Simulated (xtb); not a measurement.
pentachlorodisilane (HCl$_{5}$Si$_{2}$), singlet, at a GFN2-xTB geometry. Base run: xtb with GFN2-xTB.

Geometry (Å):
```xyz
8

Cl     1.8905    -1.9568     0.6153
Si     1.4129    -0.2358    -0.3069
Cl     2.4186     1.2715     0.5629
Si    -0.8888     0.1419    -0.2111
Cl    -1.6279     0.2556     1.6683
Cl    -1.3489     1.8741    -1.1544
Cl    -1.8745    -1.3474    -1.1662
H      1.8793    -0.3346    -1.6884
```
All else is at xtb's defaults.
Base energy -26.93486 Eh.

The base run was repeated with changes; each row names its change, and settings that it needs were set with it.

```json
[
 {"change": "base", "ΔE vs base (mEh)": "0.000", "HOMO-LUMO gap (eV)": "4.61", "dipole (D)": "1.01", "SCF cycles": "16"},
 {"change": "acc = 30", "ΔE vs base (mEh)": "0.000", "HOMO-LUMO gap (eV)": "4.61", "dipole (D)": "1.01", "SCF cycles": "12"},
 {"change": "acc = 0.0001", "ΔE vs base (mEh)": "0.000", "HOMO-LUMO gap (eV)": "4.61", "dipole (D)": "1.01", "SCF cycles": "28"},
 {"change": "etemp = 10000", "ΔE vs base (mEh)": "-24.553", "HOMO-LUMO gap (eV)": "4.68", "dipole (D)": "0.80", "SCF cycles": "16"},
 {"change": "alpb = hexane", "ΔE vs base (mEh)": "…", "HOMO-LUMO gap (eV)": "…", "dipole (D)": "…", "SCF cycles": "16"},
 {"change": "etemp = 3000", "ΔE vs base (mEh)": "-0.007", "HOMO-LUMO gap (eV)": "4.61", "dipole (D)": "1.01", "SCF cycles": "16"}
]
```

### Question
Complete the blanks.

### Answer

- alpb = hexane, ΔE vs base (mEh): -12.025
- alpb = hexane, HOMO-LUMO gap (eV): 4.62
- alpb = hexane, dipole (D): 1.07

ALPB and GBSA are two models with their own fitted parameters for each solvent, which aren't always the measured dielectric constant.
